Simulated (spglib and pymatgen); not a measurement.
## LaNdCuO4: one structure

Space group I4mm (No. 107); a = b = 3.991 Å, c = 12.508 Å, α = β = γ = 90.00°

```json
[
 {"atom": "La", "site": "2a", "symmetry": "4mm", "x": "0.0000", "y": "0.0000", "z": "0.3498"},
 {"atom": "Nd", "site": "2a", "symmetry": "4mm", "x": "0.0000", "y": "0.0000", "z": "0.6495"},
 {"atom": "Cu", "site": "2a", "symmetry": "4mm", "x": "0.0000", "y": "0.0000", "z": "0.0016"},
 {"atom": "O", "site": "4b", "symmetry": "2mm.", "x": "0.0000", "y": "0.5000", "z": "0.2477"},
 {"atom": "O", "site": "4b", "symmetry": "2mm.", "x": "0.0000", "y": "0.5000", "z": "0.0019"}
]
```

**Question.** List the spots of the zero-order Laue zone for the beam along [101].

**Answer.** one of each Friedel pair, out to 0.93 1/Å (kinematic intensities, thin crystal, no double diffraction; above 0.5 % of the strongest):

```
hkl      g (1/Å)  d (Å)  I (%)
-------  -------  -----  -----
1 0 -1     0.263  3.802     15
020        0.501  1.995    100
1 2 -1     0.566  1.767    3.1
1 -2 -1    0.566  1.767    3.1
3 0 -3     0.789  1.267     20
3 2 -3     0.935  1.070     13
3 -2 -3    0.935  1.070     13
```

Structure: Materials Project mp-1222802, relaxed with DFT. By spglib and pymatgen, symprec 0.01 Å.
